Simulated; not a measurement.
Pulling on the Na1–H2 bond in NaH (multiplicity 1 held). Energies count from the point at 1.882 Å.


R- and RO- levels are restricted; in cc, def2 and unpolarised 6-31G sets they are followed outwards from rest. Full CI gives the lowest state of the spin. Curves can end on different states.

Cores are frozen in the correlated methods.

Programs: an electronic-structure code (Gaussian orbitals).

Q: Give the energy at R = 7.528 Å at the level FCI/def2-SVP.

A: 38.9 kcal/mol

Q: Give the energy at R = 7.528 Å at the level R-HF/def2-SVP.

A: 98.9 kcal/mol

Doubts at one or more of the structures used: a restricted determinant that unrestricted orbitals would lower (R-HF/def2-SVP); the program's own flag: above unrestricted (FCI/def2-SVP).

The program is a code for electronic structure.
